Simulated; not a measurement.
Computed with frozen-core CCSD(T)/cc-pVTZ // CAM-B3LYP-D3(BJ)/def2-TZVP. The geometry is that of the parent before the electron was removed.

Input for the program:
```yaml
crystal:
  periodic: [false, false, false]
  atoms:
    - { symbol: B, position_ang: [1.881837, -0.649324, 0.329629] }
    - { symbol: B, position_ang: [0.270866, -0.854345, 0.21026] }
    - { symbol: B, position_ang: [-0.838053, 0.245707, -0.137469] }
    - { symbol: C, position_ang: [-1.794378, 1.198527, -0.438363] }
    - { symbol: H, position_ang: [2.402018, -0.376158, 1.368761] }
    - { symbol: H, position_ang: [2.602866, -0.799294, -0.609861] }
    - { symbol: H, position_ang: [-0.129219, -1.968001, 0.408149] }
    - { symbol: H, position_ang: [-2.851911, 0.967981, -0.496105] }
    - { symbol: H, position_ang: [-1.544025, 2.234909, -0.635001] }
basis:
  gaussian: { orbitals: cc-pVTZ }
correlation:
  method: ccsd_t
total_charge: 1
magnetization:
  spin_polarized: true
  initial_magnetization: 1
```

Output:

```
Functional definition: HF
1082 factors; integrals over basis functions are off by at most 1.0e-3 eV
mean field evaluation 1: about -3112.4616 eV, gradient 1.9e1 eV
mean field evaluation 2: about -3112.4616 eV, gradient 1.9e1 eV
mean field evaluation 4: about -3115.1663 eV, gradient 1.8e0 eV
mean field evaluation 8: about -3115.2059 eV, gradient 1.0e-3 eV
mean field evaluation 16: about -3115.2066 eV, gradient 1.6e-1 eV
mean field evaluation 32: about -3112.5700 eV, gradient 2.4e0 eV
mean field evaluation 64: about -3111.3296 eV, gradient 4.8e0 eV
mean field evaluation 96: about -3112.5901 eV, gradient 3.2e-1 eV
mean field evaluation 128: about -3111.2915 eV, gradient 8.8e-1 eV
mean field evaluation 160: about -3112.8946 eV, gradient 5.6e-4 eV
mean field evaluation 192: about -3107.1024 eV, gradient 8.0e0 eV
mean field -3115.20592373 eV, -114.4817061348 hartree, gradient 3.4e-6 eV, S^2 0.756162; 4 other end points of the search recorded, 0 dependent functions left out
determinant -3115.20592373 eV, -114.4817061348 hartree, with singles and doubles -3127.46440813 eV, -114.9321971272 hartree
determinant -3112.89462432 eV, -114.3967674479 hartree, with singles and doubles -3125.43370666 eV, -114.8575702248 hartree
determinant -3112.74304177 eV, -114.3911968922 hartree, with singles and doubles -3125.39204231 eV, -114.8560390882 hartree
determinant -3112.57969472 eV, -114.3851939987 hartree, with singles and doubles -3125.52363961 eV, -114.8608751998 hartree
4 core orbitals not correlated
reference -3115.20592373 eV, -114.4817061348 hartree; 9, 8 occupied and 177, 178 virtual orbitals, 1082 factors
second order -10.52169489 eV of doubles, -0.00000000 eV of singles
cycle   1  -11.99041244 eV  change   -9.9e-1 eV  update   2.5e-2
cycle   2  -12.01218271 eV  change   -2.2e-2 eV  update   6.3e-3
cycle   3  -12.01431648 eV  change   -2.1e-3 eV  update   3.0e-3
cycle   4  -12.01598312 eV  change   -1.7e-3 eV  update   1.2e-3
cycle   5  -12.01642388 eV  change   -4.4e-4 eV  update   6.5e-4
cycle   6  -12.01659249 eV  change   -1.7e-4 eV  update   2.4e-4
cycle   7  -12.01668023 eV  change   -8.8e-5 eV  update   1.1e-4
cycle   8  -12.01669720 eV  change   -1.7e-5 eV  update   5.6e-5
cycle   9  -12.01667840 eV  change    1.9e-5 eV  update   2.6e-5
cycle  10  -12.01666915 eV  change    9.3e-6 eV  update   1.1e-5
perturbative correction -0.42190911 eV, -0.0155048737 hartree
Total energy: -3127.64450199 eV, -114.9388154545 hartree
```

Cost: very roughly 11 core-minutes.
